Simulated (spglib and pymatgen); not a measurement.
Consider the following.

```
CELL_PARAMETERS angstrom
      3.76239     0.00000     0.00000
      0.00000     3.76239     0.00000
      0.00000     0.00000     3.76239
ATOMIC_POSITIONS crystal
  Mg 0.00000 0.00000 0.00000
  Co 0.00000 0.50000 0.50000
  Co 0.50000 0.00000 0.50000
  Co 0.50000 0.50000 0.00000
  C  0.50000 0.50000 0.50000
```

Problem. Find the space group, the conventional cell and the occupied Wyckoff positions.

Solution. Cubic, point group m-3m, Pearson symbol cP5, anti-perovskite structure; the primitive cell holds 5 atoms. Sites, in one of the equivalent choices of origin:

Space group Pm-3m (No. 221); a = b = c = 3.762 Å, α = β = γ = 90.00°

| atom | site | symmetry | x | y | z |
|---|---|---|---|---|---|
| Mg | 1a | m-3m | 0.0000 | 0.0000 | 0.0000 |
| Co | 3c | 4/mm.m | 0.0000 | 0.5000 | 0.5000 |
| C | 1b | m-3m | 0.5000 | 0.5000 | 0.5000 |

Structure: Materials Project mp-20424, relaxed with DFT. Analysis: spglib and pymatgen, 0.01 Å.
